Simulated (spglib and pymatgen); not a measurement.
Space group C2/c (No. 15); a = 20.587 Å, b = 5.629 Å, c = 7.904 Å, α = γ = 90.00°, β = 110.15°

| atom | site | symmetry | x | y | z |
|---|---|---|---|---|---|
| Ce | 8f | 1 | 0.1694 | 0.3837 | 0.4018 |
| Ce | 8f | 1 | 0.0647 | 0.1367 | 0.6703 |
| Si | 8f | 1 | 0.1718 | 0.1160 | 0.0594 |
| Si | 4e | 2 | 0.0000 | 0.3572 | 0.2500 |
| Rh | 8f | 1 | 0.0641 | 0.3675 | 0.0223 |
| Rh | 8f | 1 | 0.2800 | 0.3530 | 0.1827 |

List the spots of the zero-order Laue zone for the beam along [100].

one of each Friedel pair, out to 0.54 1/Å (kinematic intensities, thin crystal, no double diffraction; above 0.5 % of the strongest):

| hkl | g (1/Å) | d (Å) | I (%) |
|---|---|---|---|
| 020 | 0.355 | 2.814 | 2.1 |
| 021 | 0.380 | 2.631 | 100 |
| 0 2 -1 | 0.380 | 2.631 | 100 |
| 022 | 0.446 | 2.242 | 1.0 |
| 0 2 -2 | 0.446 | 2.242 | 1.0 |
| 023 | 0.538 | 1.858 | 2.8 |
| 0 2 -3 | 0.538 | 1.858 | 2.8 |
| 004 | 0.539 | 1.855 | 1.9 |

The structure is the DFT-relaxed one (GGA, GGA+U or r2SCAN) of Materials Project entry mp-1006390. By spglib and pymatgen, symprec 0.01 Å.
